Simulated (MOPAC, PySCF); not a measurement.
[Nb(OH)5], neutral singlet in the gas phase. 

Cartesian coordinates (Å):
```xyz
11

Nb    -0.3791     0.0129    -0.5100
O      0.2809     0.2078     1.3316
H      0.5913    -0.6197     1.7444
O      0.7373     0.3229    -2.0433
H      0.8911     1.2436    -2.3285
O     -0.6468     1.9151    -0.2562
H     -0.4243     2.3825     0.5701
O     -2.2411    -0.2608    -0.8948
H     -2.8365     0.5127    -0.9003
O      0.0348    -1.8376    -0.3893
H      0.3684    -2.6553     0.0118
```
Charge 0, multiplicity 1.

All levels are single points at this geometry (BP86-D3(BJ)/def2-SVP); Pople sets use spherical d functions. Orbital energies aren't observables, and empty levels follow the basis.

B3LYP/6-311+G** (LANL2DZ on Nb) in PySCF gives gap (eV) = 5.96.

Problem. Estimate the gap (eV) from each of these levels: B3LYP-D3(BJ)/def2-TZVP in PySCF; PBE-D3(BJ)/def2-TZVP in PySCF; TPSSh-D3(BJ)/def2-TZVP in PySCF; B3LYP/6-31G* (LANL2DZ on Nb) in PySCF; B3LYP/LANL2DZ in PySCF; BP86/6-31G* (LANL2DZ on Nb) in PySCF; M06-2X/6-31G* (LANL2DZ on Nb) in PySCF; PBE/6-31G* (LANL2DZ on Nb) in PySCF; SVWN5/6-31G* (LANL2DZ on Nb) in PySCF; HF/6-31G* (LANL2DZ on Nb) in PySCF; PM6 in MOPAC; PM7 in MOPAC.

Solution. 
| level | gap (eV) |
|---|---|
| B3LYP-D3(BJ)/def2-TZVP in PySCF | 6.35 |
| PBE-D3(BJ)/def2-TZVP in PySCF | 4.42 |
| TPSSh-D3(BJ)/def2-TZVP in PySCF | 5.53 |
| B3LYP/6-31G* (LANL2DZ on Nb) in PySCF | 6.02 |
| B3LYP/LANL2DZ in PySCF | 5.96 |
| BP86/6-31G* (LANL2DZ on Nb) in PySCF | 4.15 |
| M06-2X/6-31G* (LANL2DZ on Nb) in PySCF | 9.02 |
| PBE/6-31G* (LANL2DZ on Nb) in PySCF | 4.14 |
| SVWN5/6-31G* (LANL2DZ on Nb) in PySCF | 4.19 |
| HF/6-31G* (LANL2DZ on Nb) in PySCF | 14.28 |
| PM6 in MOPAC | 11.28 |
| PM7 in MOPAC | 11.67 |
